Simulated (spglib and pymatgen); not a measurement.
Cs$_{2}$InAgBr$_{6}$: one structure

Space group Fm-3m (No. 225); a = 11.224 Å, b = 11.224 Å, c = 11.224 Å, α = 90.00°, β = 90.00°, γ = 90.00°

| atom | site | symmetry | x | y | z |
|---|---|---|---|---|---|
| Cs | 8c | -43m | 0.2500 | 0.2500 | 0.2500 |
| In | 4a | m-3m | 0.0000 | 0.0000 | 0.0000 |
| Ag | 4b | m-3m | 0.5000 | 0.5000 | 0.5000 |
| Br | 24e | 4m.m | 0.0000 | 0.0000 | 0.2440 |

**Question.** With the formal charges Cs +1, In +3, Ag +1, Br -1, give the electrostatic site potentials and the Ewald energy per formula unit.

**Answer.** Ewald energy -69.16 eV per Cs2InAgBr6 (-6673 kJ/mol). Potentials: Cs (8c) -6.91 V, In (4a) -20.96 V, Ag (4b) -10.84 V, Br (24e) 8.47 V (zero of potential: the cell average). This is the point-charge term alone, without repulsion, polarisation or covalency.

Coordinates from mp-1113554 of the Materials Project (computed, not measured). Analysis: spglib and pymatgen, 0.01 Å.
